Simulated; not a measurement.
# Worked example: self-consistent single point of FeIr3 (I4/mmm, 4 atoms in the cell) in the unnamed code

Method of the run: PBEsol, default PAW files made with PBE (plane waves; the unnamed code).

Input as run:

Input for the unnamed code:
```yaml
crystal:
  lattice:
    - [-1.907119, 1.907119, 3.800033]
    - [1.907119, -1.907119, 3.800033]
    - [1.907119, 1.907119, -3.800033]
  atoms:
    - { symbol: Fe, position: [0.000000, 0.000000, 0.000000], spin: 4.0 }
    - { symbol: Ir, position: [0.750000, 0.250000, 0.500000] }
    - { symbol: Ir, position: [0.250000, 0.750000, 0.500000] }
    - { symbol: Ir, position: [0.500000, 0.500000, 0.000000] }
basis:
  ecutwfc: 420.0 eV
kpoints:
  mp_grid: { grid: [8, 8, 8] }
hamiltonian:
  xc: pbesol
  pseudopotentials: { kind: paw }
magnetization:
  spin_polarized: true
scf:
  occupations: { method: methfessel_paxton, width: 0.2 eV }
output:
  forces: true
  eigenvalues: true
  stress: true
```

Output (repeated stretches shortened):

```
WARN dft: RAYON_NUM_THREADS=1 ignored (pool sized by the plan → 1); use --threads N
Pseudopotentials: kind: paw
Pseudopotential: Fe, paw, valence charge 16
Pseudopotential: Ir, paw, valence charge 17
Crystal: 4 atoms, lattice volume = 55.284 Å³
Basis set: ecut = 420 eV, 1065 PW (Γ), exchange–correlation on 64×64×64 points (8 copies of the dense FFT grid, shifted against one another)
Bands: 43, of which v1, the nominal top of the filled ones, is band 34 counted from 1 (33 counted from 0)
Symmetry: 16 space group operations
Space group: I4/mmm (ITA 139), of the structure as read, at distance tolerance 3.8e-5 Å
Magnetic group: BNS 139.531 (UNI 1191), of the structure as read, at distance tolerance 3.8e-5 Å
k-points: 59 of 512
PAW frozen core: Fe, regenerated for the run's functional, and the local potential with it
PAW frozen core: Ir, regenerated for the run's functional, and the local potential with it
Initial density: superposition of atomic densities (chi_scale 0.1, normalization cell)
Starting moments: Σ|m| = 4 μB on 1 of 4 sites
Initial wavefunctions: pseudopotential atomic-orbital guess
Eigensolver: davidson
Functional: x = pbesol(κ = 0.804, μ = 0.12345679012345678), c = pbesol(β = 0.046)
SCF iter   1: F=—  HF=-39846.738706 eV  |F-HF|=—  |Δ(HF+E_count)|=         —  Δρ=7.17e-2 (↑7.17e-2 ↓3.24e-2)  dr2=2.09e0  dr2_m=9.11e-1  M=2.957 μB ∫|m|=3.141 μB  β_m=0.30  ethr=3.10e-3  ⟨swp⟩=5.2  Hψ=15757  notcnv=0  defer=1
Mixer restart at iter 1: flushing history
all-band conjugate gradients solve this SCF's bands
preconditioner: auto → Kerker (q_TF=auto, 2.817 Å⁻¹)
spin=Collinear: Kerker preconditioning applied to the charge; magnetization (m = ρ↑ − ρ↓) channel mixes plain (no charge-response kernel on spin).
SCF iter   2: F=—  HF=-39846.007453 eV  |F-HF|=—  |Δ(HF+E_count)|=   7.31e-1  Δρ=3.62e-2 (↑3.62e-2 ↓3.04e-2)  dr2=5.65e-1  dr2_m=3.91e-1  M=2.989 μB ∫|m|=3.168 μB  β_m=0.47  ethr=3.10e-3  ⟨swp⟩=2.0  Hψ=6768  notcnv=0  defer=281
   [... lines left out ...]
SCF iter  16: F=-39846.090993 eV  HF=-39846.090993 eV  |F-HF|=6.42e-8  |Δ(HF+E_count)|=   3.41e-6  S|Δr|=    0.00e0  Δρ=1.73e-5 (↑9.03e-6 ↓1.73e-5)  dr2=1.50e-7  dr2_m=4.70e-8  M=2.877 μB ∫|m|=3.074 μB  β_m=0.91  ethr=2.28e-9  ⟨swp⟩=2.0  Hψ=8520  [...]
SCF iter  17: F=-39846.090992 eV  HF=-39846.090993 eV  |F-HF|=8.90e-7  |Δ(HF+E_count)|=   1.01e-7  S|Δr|=    0.00e0  Δρ=2.35e-5 (↑1.49e-5 ↓2.35e-5)  dr2=9.33e-7  dr2_m=2.43e-8  M=2.877 μB ∫|m|=3.075 μB  β_m=0.91  ethr=1.49e-10  ⟨swp⟩=8.6  Hψ=18189  notcnv=0
SCF iter  18: F=-39846.090993 eV  HF=-39846.090993 eV  |F-HF|=2.10e-7  |Δ(HF+E_count)|=   5.10e-8  S|Δr|=    0.00e0  Δρ=1.11e-5 (↑7.02e-6 ↓1.11e-5)  dr2=2.13e-7  dr2_m=2.58e-9  M=2.877 μB ∫|m|=3.075 μB  β_m=0.80  ethr=2.24e-10  ⟨swp⟩=2.1  Hψ=6426  notcnv=0
SCF iter  19: F=-39846.090993 eV  HF=-39846.090993 eV  |F-HF|=8.77e-9  |Δ(HF+E_count)|=   1.20e-8  S|Δr|=    0.00e0  Δρ=3.23e-6 (↑1.07e-6 ↓3.23e-6)  dr2=1.03e-8  dr2_m=6.85e-10  M=2.877 μB ∫|m|=3.075 μB  ethr=1.49e-10  ⟨swp⟩=3.0  Hψ=13115  notcnv=0
SCF 1 converged in 19 iterations: F = -39846.090993 eV  dr2 = 1.03e-8
Stability not checked (fill_not_monotonic)
SCF converged after 19 iterations
Magnetization: 2.8769 μB (34.9385 up, 32.0615 down)
Absolute magnetization: 3.0776 μB (∫|ρ↑−ρ↓|, with the PAW one-centre terms)
Spin contamination: 0.2770 ħ² per cell (⟨S²⟩ above its minimum at these occupations)
Per-site moments (μB) at R_I (Å): [(2.634398365986071, 1.1104731056156179), (0.1072304268346942, 1.1104731056156179), (0.10723042683469411, 1.1104731056156179), (0.07247944045939289, 1.1104731056156179)]
Free energy (F): -39846.090993 eV
Harris-Foulkes:  -39846.090993 eV  (|F-HF|=8.77e-9)
Internal energy: -39846.089206 eV  (E = F + TS)
E sigma→0 (E₀):  -39846.090546 eV
Entropy (-TS):   -0.001787 eV (-0.447 meV/atom)
Fermi energy:    23.269004 eV
--- Per-component energies (eV) ---
  E_band       = -504.733676
  E_kinetic    = 2214.029041
  E_local      = -5414.133979  (includes V_loc(G=0)·N_el)
  E_nonlocal   = 449.507012
  E_hartree    = 2147.552622
  E_xc         = -915.000947
  E_vxc        = -1048.380554  (∫ρ·V_xc dr)
  E_paw        = -28601.205301  (= ΣΔE_a)
  E_vpaw       = -1000.858025  (= ΣTr[D̂ρ^β])
  E_aug_tail   = 0.000979  (compensation charges beyond the density's cutoff)
  E_ewald      = -9727.813689
  E_core_change = 0.975056  (= ΣΔE_core)
  E_smearing   = -0.001787  (= −TS)
  E_closure    = 0.000000  (closes the sum)
  Σ components = -39846.090993   (vs F -39846.090993, Δ=0.00e0)
--- Forces (eV/Å), atoms counted from 1 ---
  atom   1  Fe    -0.00000000     0.00000000     0.00000000
   [... zero for the other atoms too ...]
  max |Σ_I F_I| component: 1.56e-17 eV/Å
--- Stress (GPa, compression-positive) ---
       -8.815957      -0.000000      -0.000000
       -0.000000      -8.815957       0.000000
       -0.000000       0.000000      -9.084542
  P = ⅓ Tr σ = -8.9055 GPa (-89.055 kbar)
  The stress holds the Pulay correction. Without it, at fixed plane waves, as pw.x and ABINIT print it: P = -8.9751 GPa
--- Band table (eV; the first three rows and the last of 118) ---
  k-point 0 ↑: bands = ["-69.3481", "-69.2434", "-69.2084", "-65.2632", "-31.4465", "-31.4316", "-31.4316", "-26.4497", "-26.2949", "-26.2949", "-26.1997", "-26.1997", "-26.0315", "-25.8702", "-25.8514", "-25.8514", "12.8748", "16.1907", "16.7565", [...]
  k-point 1 ↑: bands = ["-69.3460", "-69.2420", "-69.2119", "-65.2633", "-31.4463", "-31.4322", "-31.4310", "-26.4620", "-26.2745", "-26.2344", "-26.2321", "-26.2047", "-26.0022", "-25.9166", "-25.8795", "-25.8466", "13.3121", "16.4815", "17.0391", [...]
  k-point 2 ↑: bands = ["-69.3410", "-69.2383", "-69.2204", "-65.2633", "-31.4460", "-31.4335", "-31.4307", "-26.4910", "-26.2961", "-26.2242", "-26.2175", "-26.0784", "-26.0619", "-25.9496", "-25.9100", "-25.8392", "14.4931", "17.0239", "17.2731", [...]
  k-point 58 ↓: bands = ["-69.2880", "-69.1875", "-69.1395", "-62.2775", "-28.5329", "-28.5169", "-28.5169", "-26.3289", "-26.3289", "-26.1827", "-26.0340", "-25.9655", "-25.9655", "-25.9335", "-25.8132", "-25.8132", "15.3691", "15.9919", "16.5126", [...]
```

The run converged in 19 iterations.

The starting cell comes from a database of computed structures (which also holds hypothetical and non-ambient phases and stackings), without a prior relaxation at this level. Its lattice was rescaled by a random factor within 2.5 % of one. Spin-orbit coupling is off. With one magnetic atom in the cell only a parallel order is possible. With a pressure of about -9 GPa the cell is away from its equilibrium volume at this level. The unnamed code's pressure includes its estimate of the finite-basis (Pulay) stress.
